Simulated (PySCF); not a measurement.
Gas-phase reaction: TaCl5 + NH3 = TaCl3NH + Cl2 + 2 H

Computed with PySCF (xtb for GFN2) and rigid-rotor harmonic-oscillator thermochemistry at 1 bar. † marks an energy on the PBE0/def2-TZVP geometry and frequencies; other levels use their own. MP2 freezes the core. Open shells (unrestricted): H (multiplicity 2); the rest are closed-shell singlets. GFN2 has no spin-polarisation term. Ta: scalar-relativistic def2 core potential, no spin-orbit coupling. TaCl3NH: computed as isolated molecules; such fragments, hydroxides, amides, oligomers or adducts are transient or little studied in the gas. MP2 isn't extrapolated to the basis-set limit.

PBE/def2-TZVP† gives ΔH°(298 K) = 722 kJ.

Problem. What do GFN2-xTB, PBE0/def2-TZVP, MP2/def2-SVP† give?

Solution. GFN2-xTB: 882 kJ; PBE0/def2-TZVP: 734 kJ; MP2/def2-SVP†: 702 kJ. For scale, ΔH°(298 K) is 722 kJ at this level, 748 kJ at ωB97M-V/def2-TZVP†, and runs from 643 to 882 kJ over the 17 levels computed.
